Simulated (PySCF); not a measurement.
Gas-phase reaction: 2 WO₂(OH)₂ + 3 O₂ = 2 WO₃ + 4 HO₂

Method: PySCF energies (xtb for GFN2) plus ideal-gas RRHO corrections (1 bar). † marks an energy on the PBE0/def2-TZVP geometry and frequencies; other levels use their own. MP2 and CCSD(T) freeze the core. Open shells (unrestricted): O₂ (multiplicity 3), HO₂ (multiplicity 2); the rest are closed-shell singlets. GFN2 has no spin-polarisation term. W: scalar-relativistic def2 core potential, no spin-orbit coupling. MP2 isn't extrapolated to the basis-set limit. CCSD(T) isn't extrapolated to the basis-set limit. Warning, large T1 diagnostic: WO₂(OH)₂, WO₃ (CCSD(T)/def2-TZVPP†). Warning, point group unlike the PBE0 one: WO₂(OH)₂ (GFN2-xTB).

MP2/def2-SVP† gives ΔH°(298 K) = 1288 kJ.

Task: What do GFN2-xTB, CCSD(T)/def2-TZVPP†, PBE0/def2-QZVP† give?

Result: GFN2-xTB: 725 kJ; CCSD(T)/def2-TZVPP†: 1223 kJ; PBE0/def2-QZVP†: 1211 kJ. For scale, ΔH°(298 K) is 1288 kJ at this level, 1239 kJ at ωB97M-V/def2-TZVP†, and runs from 725 to 1325 kJ over the 18 levels computed.
